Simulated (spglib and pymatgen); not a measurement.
# EuCu$_{9}$Sn$_{4}$: one structure

Space group I4/mcm (No. 140); a = b = 8.670 Å, c = 12.465 Å, α = β = γ = 90.00°

```json
[
 {"atom": "Eu", "site": "4a", "symmetry": "422", "x": "0.0000", "y": "0.0000", "z": "0.2500"},
 {"atom": "Cu", "site": "16l", "symmetry": "..m", "x": "0.1082", "y": "0.3918", "z": "0.1739"},
 {"atom": "Cu", "site": "16k", "symmetry": "m..", "x": "0.0549", "y": "0.2012", "z": "0.0000"},
 {"atom": "Cu", "site": "4d", "symmetry": "m.mm", "x": "0.0000", "y": "0.5000", "z": "0.0000"},
 {"atom": "Sn", "site": "16l", "symmetry": "..m", "x": "0.3145", "y": "0.1855", "z": "0.1265"}
]
```

Question: List the spots of the zero-order Laue zone for the beam along [011].

Answer: one of each Friedel pair, out to 0.62 1/Å (kinematic intensities, thin crystal, no double diffraction; above 0.5 % of the strongest):

```json
[
 {"hkl": "200", "g (1/Å)": "0.231", "d (Å)": "4.335", "I (%)": "5.9"},
 {"hkl": "2 1 -1", "g (1/Å)": "0.270", "d (Å)": "3.702", "I (%)": "8.3"},
 {"hkl": "2 -1 1", "g (1/Å)": "0.270", "d (Å)": "3.702", "I (%)": "8.3"},
 {"hkl": "0 2 -2", "g (1/Å)": "0.281", "d (Å)": "3.559", "I (%)": "9.5"},
 {"hkl": "2 2 -2", "g (1/Å)": "0.364", "d (Å)": "2.751", "I (%)": "37"},
 {"hkl": "2 -2 2", "g (1/Å)": "0.364", "d (Å)": "2.751", "I (%)": "37"},
 {"hkl": "2 3 -3", "g (1/Å)": "0.480", "d (Å)": "2.081", "I (%)": "77"},
 {"hkl": "2 -3 3", "g (1/Å)": "0.480", "d (Å)": "2.081", "I (%)": "77"},
 {"hkl": "4 1 -1", "g (1/Å)": "0.482", "d (Å)": "2.073", "I (%)": "100"},
 {"hkl": "4 -1 1", "g (1/Å)": "0.482", "d (Å)": "2.073", "I (%)": "100"},
 {"hkl": "0 4 -4", "g (1/Å)": "0.562", "d (Å)": "1.779", "I (%)": "45"},
 {"hkl": "2 4 -4", "g (1/Å)": "0.607", "d (Å)": "1.646", "I (%)": "13"},
 {"hkl": "2 -4 4", "g (1/Å)": "0.607", "d (Å)": "1.646", "I (%)": "13"},
 {"hkl": "4 3 -3", "g (1/Å)": "0.625", "d (Å)": "1.600", "I (%)": "0.5"},
 {"hkl": "4 -3 3", "g (1/Å)": "0.625", "d (Å)": "1.600", "I (%)": "0.5"}
]
```

Structure: Materials Project mp-568497, relaxed with DFT. (spglib and pymatgen; tolerance 0.01 Å.)
